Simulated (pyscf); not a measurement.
H₃Si–SiH₂–SiH₃ + Cl–Ge:–Cl [singlet] -> H₃Si–SiH(SiH₃)–Cl + Cl–GeH: [singlet], a four-centre exchange (singlet surface; H–Si, Cl–Ge broken, Cl–Si, Ge–H formed). Single points on ωB97X-D3(BJ)/def2-SVP structures (PySCF, gas phase). Energies in kcal/mol from the separated reactants.

Small-basis levels: PySCF, no dispersion term, spherical d functions. AM1 to PM7: differences of heats of formation from MOPAC, which are fitted to 298 K values and so differ in kind from electronic energies by zero-point and thermal terms. Cost: rough CPU time at the saddle relative to B3LYP/6-31G*+LANL2DZ, from one job on a shared machine.

| level | barrier | reaction energy | cost |
|---|---|---|---|
| HF/STO-3G | 41.5 | +13.6 | 0.06 |
| HF/6-31G*+LANL2DZ | 38.1 | +6.7 | 0.1 |
| SVWN5/6-31G*+LANL2DZ | 8.0 | +12.5 | 1 |
| BP86/6-31G*+LANL2DZ | 22.7 | +12.4 | 2 |
| B3LYP/3-21G | 27.5 | +24.5 | 0.8 |
| B3LYP/LANL2DZ | 36.5 | +20.6 | 0.4 |
| PBE/def2-SVP | 16.8 | +16.8 | 2 |
| PM3 | -32.1 | +6.2 | – |
| PM6 | 278.1 | +24.9 | – |
| ωB97M-D3(BJ)/def2-TZVP | 18.2 | +12.4 | – |

Against the last row the barrier runs from -50.3 (PM3) to +259.9 kcal/mol (PM6). At SVWN5/6-31G*+LANL2DZ, PM3 this geometry lies under one side, so the entry may be no barrier of that level: it is a single point on another level's saddle. ωB97M-D3(BJ)/def2-TZVP has limits of its own. On the reactant side the descent ends in a complex, 8.0 kcal/mol under the separated species and 22.3 kcal/mol under the saddle at ωB97X-D3(BJ)/def2-TZVP. On the product side the descent ends in a bound adduct, 10.8 kcal/mol under the separated species and 12.1 kcal/mol under the saddle at ωB97X-D3(BJ)/def2-TZVP. At ωB97X-D3(BJ)/def2-TZVP the barrier from the zero used here is 14.3 kcal/mol. This is the saddle that the search found; another between the same sides may lie lower. In the def2 sets elements up to Kr have no core potential.
